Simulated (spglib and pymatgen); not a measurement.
TbAgTe$_{2}$ in P-42₁m

Space group P-42₁m (No. 113); a = b = 7.157 Å, c = 4.691 Å, α = β = γ = 90.00°

| atom | site | symmetry | x | y | z |
|---|---|---|---|---|---|
| Tb | 2c | 2.mm | 0.0000 | 0.5000 | 0.2009 |
| Ag | 2a | -4.. | 0.0000 | 0.0000 | 0.0000 |
| Te | 4e | ..m | 0.2980 | 0.2020 | 0.2839 |

Question: Generate every atomic position in the conventional cell.

Answer: 8 atoms, in fractional coordinates:

```json
[
 {"atom": "Tb", "x": "0.0000", "y": "0.5000", "z": "0.2009"},
 {"atom": "Tb", "x": "0.5000", "y": "0.0000", "z": "0.7991"},
 {"atom": "Ag", "x": "0.0000", "y": "0.0000", "z": "0.0000"},
 {"atom": "Ag", "x": "0.5000", "y": "0.5000", "z": "0.0000"},
 {"atom": "Te", "x": "0.2020", "y": "0.7020", "z": "0.7161"},
 {"atom": "Te", "x": "0.2980", "y": "0.2020", "z": "0.2839"},
 {"atom": "Te", "x": "0.7020", "y": "0.7980", "z": "0.2839"},
 {"atom": "Te", "x": "0.7980", "y": "0.2980", "z": "0.7161"}
]
```

Coordinates from mp-3551 of the Materials Project (computed, not measured). Worked out with spglib and pymatgen to 0.01 Å.
